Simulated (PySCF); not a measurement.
Gas-phase reaction: 4 ZnH₂ + 4 C₂H₃ (vinyl) = 4 ZnCH₃ + C₄H₈ (cis-2-butene)

Method: PySCF energies plus ideal-gas RRHO corrections (1 bar). † marks an energy on the PBE0/def2-TZVP geometry and frequencies; other levels use their own. 6-31G* has spherical d functions here. Open shells (unrestricted): C₂H₃ (vinyl) (multiplicity 2), ZnCH₃ (multiplicity 2); the rest are closed-shell singlets. B3LYP is the form with VWN-RPA correlation. Zn: all electrons, no relativistic terms. ZnH₂, ZnCH₃: computed as isolated molecules; such fragments, hydroxides, amides, oligomers or adducts are transient or little studied in the gas.

PBE0/def2-TZVP gives ΔH°(298 K) = -984 kJ.

Q: What do BLYP/def2-TZVP†, B3LYP/6-31G*, ωB97M-V/def2-TZVP† give?

A: BLYP/def2-TZVP†: -866 kJ; B3LYP/6-31G*: -1039 kJ; ωB97M-V/def2-TZVP†: -938 kJ. For scale, ΔH°(298 K) is -984 kJ at this level, -938 kJ at ωB97M-V/def2-TZVP†, and runs from -1086 to -648 kJ over the 14 levels computed († marks an energy on the PBE0/def2-TZVP geometry).
